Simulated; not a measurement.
CH$_{6}$O$_{2}$Si (SMILES CO[SiH2]O), singlet, at a GFN2-xTB geometry, atoms displaced at random by about 0.08 Å a coordinate; PBE/6-31G, gradient.

Here is a job for the program.
Input for the program:
```yaml
crystal:
  periodic: [false, false, false]
  atoms:
    - {symbol: Si, position_ang: [0.38239564, -0.55614259, -0.18799903]}
    - {symbol: O, position_ang: [1.87107267, -0.28222739, 0.04856983]}
    - {symbol: O, position_ang: [-0.48435510, 0.62495551, 0.30702952]}
    - {symbol: C, position_ang: [-2.00261017, 0.79343779, 0.16841137]}
    - {symbol: H, position_ang: [0.03712656, -1.93076698, -0.19081420]}
    - {symbol: H, position_ang: [0.62794649, -0.23389499, -1.98010172]}
    - {symbol: H, position_ang: [2.08203045, 0.44860361, 0.86233775]}
    - {symbol: H, position_ang: [-2.04665364, 0.94899060, -0.86153875]}
    - {symbol: H, position_ang: [-2.54911884, -0.39104047, 0.39436284]}
    - {symbol: H, position_ang: [-2.24377583, 1.51748632, 0.95723688]}
basis:
  gaussian:
    orbitals: 6-31G
hamiltonian:
  xc: pbe
output: {forces: true}
```

What the program printed (banner, timings and long lists left out):

```
Functional definition: PBE
611 factors; integrals over basis functions are off by at most 2.1e-4 eV
mean field evaluation 1: about -13080.3284 eV, gradient 7.4e1 eV
mean field evaluation 2: about -13037.0054 eV, gradient 1.6e2 eV
mean field evaluation 4: about -13090.3391 eV, gradient 1.2e1 eV
mean field evaluation 8: about -13090.6528 eV, gradient 3.0e-1 eV
mean field evaluation 16: about -13090.6530 eV, gradient 1.7e-5 eV
mean field -13090.65303243 eV, -481.0726257786 hartree, gradient 1.7e-5 eV, S^2 0.000000; 0 other end points of the search recorded, 0 dependent functions left out
the calculation of the forces begins
reference -13090.65306378 eV, -481.0726269305 hartree; 21, 21 occupied and 31, 31 virtual orbitals, 611 factors
Total energy: -13090.65306378 eV, -481.0726269305 hartree
Atom 0 at     0.382396    -0.556143    -0.187999 Å, force    -2.356708    -3.993214    -8.808636 eV/Å
Atom 1 at     1.871073    -0.282227     0.048570 Å, force     8.938676     4.199727     5.827734 eV/Å
Atom 2 at    -0.484355     0.624956     0.307030 Å, force    -5.518617     4.709363     3.320717 eV/Å
Atom 3 at    -2.002610     0.793438     0.168411 Å, force     1.363956    -4.480080     2.729354 eV/Å
Atom 4 at     0.037127    -1.930767    -0.190814 Å, force    -0.958735    -1.849832     0.850757 eV/Å
Atom 5 at     0.627946    -0.233895    -1.980102 Å, force    -0.967970    -0.670161     1.780907 eV/Å
Atom 6 at     2.082030     0.448604     0.862338 Å, force    -0.123472    -2.527536    -2.717271 eV/Å
Atom 7 at    -2.046654     0.948991    -0.861539 Å, force    -1.133764     1.117325    -1.947041 eV/Å
Atom 8 at    -2.549119    -0.391040     0.394363 Å, force     1.268067     3.429045    -0.420483 eV/Å
Atom 9 at    -2.243776     1.517486     0.957237 Å, force    -0.511433     0.065362    -0.616037 eV/Å
Dipole moment:    -0.630993     0.118100     0.621452 e Å
```
